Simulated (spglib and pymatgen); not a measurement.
## YWBrO$_{4}$ in P-1

Space group P-1 (No. 2); a = 7.036 Å, b = 7.349 Å, c = 11.078 Å, α = 103.77°, β = 107.99°, γ = 94.29°

```
atom  site  symmetry       x       y       z
----  ----  --------  ------  ------  ------
Y       2i         1  0.3399  0.8897  0.2692
Y       2i         1  0.6200  0.3399  0.2324
W       2i         1  0.2718  0.1854  0.8665
W       2i         1  0.2315  0.4114  0.3739
Br      2i         1  0.2640  0.0052  0.5198
Br      2i         1  0.8096  0.2794  0.0180
O       2i         1  0.3435  0.2697  0.0434
O       2i         1  0.0008  0.1216  0.7948
O       2i         1  0.6367  0.6349  0.1992
O       2i         1  0.5978  0.0137  0.1837
O       2i         1  0.0377  0.6501  0.6696
O       2i         1  0.2781  0.5990  0.3016
O       2i         1  0.3346  0.4978  0.5529
O       2i         1  0.3451  0.2138  0.2974
```

Task: Generate every atomic position in the conventional cell.

Result: 28 atoms, in fractional coordinates:

| atom | x | y | z |
|---|---|---|---|
| Y | 0.3399 | 0.8897 | 0.2692 |
| Y | 0.6601 | 0.1103 | 0.7308 |
| Y | 0.3800 | 0.6601 | 0.7676 |
| Y | 0.6200 | 0.3399 | 0.2324 |
| W | 0.2718 | 0.1854 | 0.8665 |
| W | 0.7282 | 0.8146 | 0.1335 |
| W | 0.2315 | 0.4114 | 0.3739 |
| W | 0.7685 | 0.5886 | 0.6261 |
| Br | 0.2640 | 0.0052 | 0.5198 |
| Br | 0.7360 | 0.9948 | 0.4802 |
| Br | 0.1904 | 0.7206 | 0.9820 |
| Br | 0.8096 | 0.2794 | 0.0180 |
| O | 0.3435 | 0.2697 | 0.0434 |
| O | 0.6565 | 0.7303 | 0.9566 |
| O | 0.0008 | 0.1216 | 0.7948 |
| O | 0.9992 | 0.8784 | 0.2052 |
| O | 0.3633 | 0.3651 | 0.8008 |
| O | 0.6367 | 0.6349 | 0.1992 |
| O | 0.4022 | 0.9863 | 0.8163 |
| O | 0.5978 | 0.0137 | 0.1837 |
| O | 0.0377 | 0.6501 | 0.6696 |
| O | 0.9623 | 0.3499 | 0.3304 |
| O | 0.2781 | 0.5990 | 0.3016 |
| O | 0.7219 | 0.4010 | 0.6984 |
| O | 0.3346 | 0.4978 | 0.5529 |
| O | 0.6654 | 0.5022 | 0.4471 |
| O | 0.3451 | 0.2138 | 0.2974 |
| O | 0.6549 | 0.7862 | 0.7026 |

Structure: Materials Project mp-1192505, relaxed with DFT. (spglib and pymatgen; tolerance 0.01 Å.)
